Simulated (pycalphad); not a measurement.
Computed with pycalphad from the COST 507 light-alloy database (1999), at 1 atm. The database dates from 1999; later assessments differ in places, in temperatures and in the compounds included. Amounts are mole fractions of atoms.

Question: Give the equilibrium state of Cu-16.9Cr (at.%) at 1330 K.

Answer: 
```
T = 1330.00 K, P = 101325 Pa, N = 1 mol of atoms
G = -67223 J/mol, H = 29427 J/mol, S = 72.67 J/(mol K)  (SER reference)
chemical potentials (J/mol): Cu -69333, Cr -56846
phase             fraction      x(Cu)      x(Cr)
FCC_A1              0.8370     0.9928     0.0072
BCC_A2              0.1630   1.12e-08     1.0000
```

Question: Give the equilibrium state of Cu-16.9Cr (at.%) at 1730 K.

Answer: liquid, fraction 0.981, with 15.3 Cr at.%; bcc, fraction 0.019, with >99.99 Cr at.%.

FCC_A1 is fcc; BCC_A2 is bcc.
